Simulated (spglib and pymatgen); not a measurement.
```cif
data_Ba4Co4O20Yb8
_chemical_formula_sum 'Ba4 Yb8 Co4 O20'
_space_group_name_H-M_alt 'Pnma'
_space_group_IT_number 62
_space_group_name_Hall '-P 2ac 2n'
_cell_length_a 12.16244
_cell_length_b 5.65861
_cell_length_c 7.02725
_cell_angle_alpha 90.000
_cell_angle_beta 90.000
_cell_angle_gamma 90.000
loop_
_space_group_symop_operation_xyz
  'x, y, z'
  '-x, -y, -z'
  '-x+1/2, -y, z+1/2'
  'x+1/2, y, -z+1/2'
  'x+1/2, -y+1/2, -z+1/2'
  '-x+1/2, y+1/2, z+1/2'
  '-x, y+1/2, -z'
  'x, -y+1/2, z'
loop_
_atom_site_label
_atom_site_type_symbol
_atom_site_symmetry_multiplicity
_atom_site_Wyckoff_symbol
_atom_site_fract_x
_atom_site_fract_y
_atom_site_fract_z
_atom_site_occupancy
Ba1 Ba 4 c 0.10542 0.75000 0.07158 1
Yb1 Yb 4 c 0.07440 0.25000 0.39419 1
Yb2 Yb 4 c 0.29817 0.25000 0.11678 1
Co1 Co 4 c 0.15327 0.25000 0.80754 1
O1 O 4 c 0.10252 0.25000 0.05500 1
O2 O 8 d 0.23442 0.51855 0.34246 1
O3 O 8 d 0.06581 0.02350 0.68158 1
```

Problem. Which lines does a powder of this crystal give with Cu Kα radiation (λ = 1.54184 Å)?

Solution. Simulated powder pattern, Cu Kα, λ = 1.54184 Å (kinematic, ideal powder, no thermal factors, no anomalous dispersion; the 30 strongest lines at most, above 1 %, up to 2θ = 90°):

```csv
2θ (°),d (Å),I/Imax (%),hkl
14.56,6.085,8.0,(101)
20.15,4.407,14,(011)
26.40,3.376,7.8,(102)
29.95,2.984,100,(311)
30.84,2.899,86,(112)
31.62,2.829,56,(020)
32.07,2.791,25,(401)
33.46,2.678,24,(410)
37.41,2.404,21,(312)
39.19,2.299,7.1,(501)
41.30,2.186,11,(203)
41.65,2.168,9.2,(122)
41.73,2.164,10,(013)
43.70,2.071,6.9,(420)
45.66,1.987,34,(421)
46.93,1.936,17,(322)
49.10,1.856,16,(403)
52.06,1.757,7.9,(004)
52.93,1.730,9.0,(223)
54.39,1.687,7.8,(701)
55.28,1.662,17,(331)
55.83,1.647,18,(132)
56.97,1.616,6.9,(711)
59.58,1.552,17,(423)
61.78,1.502,11,(712)
62.20,1.492,7.2,(024)
63.31,1.469,15,(414)+(033)
64.30,1.449,6.9,(721)
66.04,1.415,10.0,(040)
73.21,1.293,10,(315)
```

Coordinates from mp-21083 of the Materials Project (computed, not measured). Analysis: spglib and pymatgen, 0.01 Å.
